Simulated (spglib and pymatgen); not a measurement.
**Re3Tc: one structure**

Space group P6₃/mmc (No. 194); a = b = 5.5140 Å, c = 4.4588 Å, α = β = 90.00°, γ = 120.00°

```
atom  site  symmetry       x       y       z
----  ----  --------  ------  ------  ------
Tc      2d      -6m2  0.6667  0.3333  0.2500
Re      6h       mm2  0.1665  0.3330  0.2500
```

**Question.** List the spots of the zero-order Laue zone for the beam along [110].

**Answer.** one of each Friedel pair, out to 0.99 1/Å (kinematic intensities, thin crystal, no double diffraction; above 0.5 % of the strongest):

```json
[
 {"hkl": "2 -2 0", "g (1/Å)": "0.419", "d (Å)": "2.388", "I (%)": "28"},
 {"hkl": "002", "g (1/Å)": "0.449", "d (Å)": "2.229", "I (%)": "100"},
 {"hkl": "2 -2 1", "g (1/Å)": "0.475", "d (Å)": "2.105", "I (%)": "68"},
 {"hkl": "2 -2 -1", "g (1/Å)": "0.475", "d (Å)": "2.105", "I (%)": "68"},
 {"hkl": "2 -2 2", "g (1/Å)": "0.614", "d (Å)": "1.629", "I (%)": "14"},
 {"hkl": "2 -2 -2", "g (1/Å)": "0.614", "d (Å)": "1.629", "I (%)": "14"},
 {"hkl": "2 -2 3", "g (1/Å)": "0.793", "d (Å)": "1.262", "I (%)": "26"},
 {"hkl": "2 -2 -3", "g (1/Å)": "0.793", "d (Å)": "1.262", "I (%)": "26"},
 {"hkl": "4 -4 0", "g (1/Å)": "0.838", "d (Å)": "1.194", "I (%)": "7.6"},
 {"hkl": "4 -4 1", "g (1/Å)": "0.867", "d (Å)": "1.153", "I (%)": "21"},
 {"hkl": "4 -4 -1", "g (1/Å)": "0.867", "d (Å)": "1.153", "I (%)": "21"},
 {"hkl": "004", "g (1/Å)": "0.897", "d (Å)": "1.115", "I (%)": "26"},
 {"hkl": "4 -4 2", "g (1/Å)": "0.950", "d (Å)": "1.052", "I (%)": "5.7"},
 {"hkl": "4 -4 -2", "g (1/Å)": "0.950", "d (Å)": "1.052", "I (%)": "5.7"},
 {"hkl": "2 -2 4", "g (1/Å)": "0.990", "d (Å)": "1.010", "I (%)": "5.1"},
 {"hkl": "2 -2 -4", "g (1/Å)": "0.990", "d (Å)": "1.010", "I (%)": "5.1"}
]
```

The structure is the DFT-relaxed one (GGA, GGA+U or r2SCAN) of Materials Project entry mp-974411. Worked out with spglib and pymatgen to 0.01 Å.
